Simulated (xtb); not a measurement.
C4H2F3O2 (SMILES O=[C]C=C(O)C(F)(F)F), doublet, geometry from GFN2-xTB; GFN2-xTB (xtb).

xtb was given this input:
```
$ xtb mol.xyz --gfn 2 --uhf 1 --ohess --json

# file mol.xyz
11

O      2.64349058    -1.41934264     0.53021331
C      2.03818108    -0.46911334     0.25400270
C      1.43554068     0.66759794    -0.06973338
C      0.05832259     0.89416487    -0.21586261
O     -0.49018688     2.09738615    -0.55354552
C     -0.95007244    -0.18326559    -0.01770384
F     -1.84719490     0.10115254     0.94472978
F     -1.67489048    -0.44138829    -1.12369530
F     -0.36905394    -1.34256093     0.33346838
H      2.10459065     1.50238576    -0.23341734
H      0.19740202     2.76213310    -0.67466811
```

Output, abridged:

```
   ID    Z sym.   atoms
    1    8 O      1, 5
    2    6 C      2-4, 6
    3    9 F      7-9
    4    1 H      10, 11

           -------------------------------------------------
          |                Calculation Setup                |
           -------------------------------------------------

           -------------------------------------------------
          |                 G F N 2 - x T B                 |
           -------------------------------------------------

          ...................................................
          :                      SETUP                      :
          :.................................................:
          :  # basis functions                  38          :
          :  # atomic orbitals                  38          :
          :  # shells                           20          :
          :  # electrons                        51          :
          :  max. iterations                   250          :
          :  Hamiltonian                  GFN2-xTB          :
          :  restarted?                      false          :
          :  GBSA solvation                  false          :
          :  PC potential                    false          :
          :  electronic temp.          300.0000000     K    :
          :  accuracy                    1.0000000          :
          :  -> integral cutoff          0.2500000E+02      :
          :  -> integral neglect         0.1000000E-07      :
          :  -> SCF convergence          0.1000000E-05 Eh   :
          :  -> wf. convergence          0.1000000E-03 e    :
          :  Broyden damping             0.4000000          :
          :  net charge                          0          :
          :  unpaired electrons                  1          :
          ...................................................

 iter      E             dE          RMSdq      gap      omega  full diag
   1    -31.9749570 -0.319750E+02  0.563E+00    1.74       0.0  T
   2    -32.0343687 -0.594118E-01  0.328E+00    0.56       1.0  T
   3    -32.0396185 -0.524975E-02  0.202E+00    1.47       1.0  T
   4    -32.0519968 -0.123783E-01  0.491E-01    0.76       1.0  T
   5    -32.0547855 -0.278873E-02  0.983E-02    0.97       1.0  T
   6    -32.0547991 -0.135700E-04  0.484E-02    0.96       1.0  T
   7    -32.0548035 -0.443295E-05  0.143E-02    0.96       2.1  T
   8    -32.0548037 -0.162930E-06  0.375E-03    0.96       8.0  T
[...]
         :: total energy             -31.827228599979 Eh    ::
 * total energy  :   -31.8272286 Eh     change       -0.7613465E-10 Eh
   *** GEOMETRY OPTIMIZATION CONVERGED AFTER 1 ITERATIONS ***
         :: total energy             -31.827228600057 Eh    ::
[...]
       1      3.96    -2.93685 (  0.00%)    -1.80412 (100.00%)    -1.80416
       2    110.28    -0.97314 ( 95.95%)    -0.82209 (  4.05%)    -0.96702
       3    140.29    -0.83478 ( 98.41%)    -0.75082 (  1.59%)    -0.83345
       4    158.68    -0.76489 ( 99.02%)    -0.71434 (  0.98%)    -0.76440
       5    216.46    -0.59287 ( 99.72%)    -0.62238 (  0.28%)    -0.59296
       6    269.51    -0.47685 ( 99.88%)    -0.55746 (  0.12%)    -0.47695
   ------------------------------------------------------------------------

   temp. (K)  partition function   enthalpy   heat capacity  entropy
                                   cal/mol     cal/K/mol   cal/K/mol   J/K/mol
 298.15  VIB  0.363E+04             4139.121     24.873     26.349
         ROT  0.483E+06              888.752      2.981     28.988
         INT  0.175E+10             5027.873     27.854     55.337
         TR   0.159E+28             1481.254      4.968     40.682
         TOT                        6509.1269    32.8217    96.0194   401.7451

       T/K    H(0)-H(T)+PV         H(T)/Eh          T*S/Eh         G(T)/Eh
   ------------------------------------------------------------------------
    298.15    0.103730E-01    0.650486E-01    0.456219E-01    0.194267E-01
   ------------------------------------------------------------------------

         :::::::::::::::::::::::::::::::::::::::::::::::::::::
         ::                  THERMODYNAMIC                  ::
         :::::::::::::::::::::::::::::::::::::::::::::::::::::
         :: total free energy         -31.807801922932 Eh   ::
         ::.................................................::
         :: total energy              -31.827228600057 Eh   ::
         :: zero point energy           0.054675632100 Eh   ::
         :: G(RRHO) w/o ZPVE           -0.035248954974 Eh   ::
         :: G(RRHO) contrib.            0.019426677125 Eh   ::
         :::::::::::::::::::::::::::::::::::::::::::::::::::::

optimized geometry written to: xtbopt.xyz

           -------------------------------------------------
          | TOTAL ENERGY              -31.827228600057 Eh   |
          | TOTAL ENTHALPY            -31.762180013981 Eh   |
          | TOTAL FREE ENERGY         -31.807801922932 Eh   |
          | GRADIENT NORM               0.000082723070 Eh/α |
          | HOMO-LUMO GAP               0.963883479350 eV   |
           -------------------------------------------------

normal termination of xtb
```
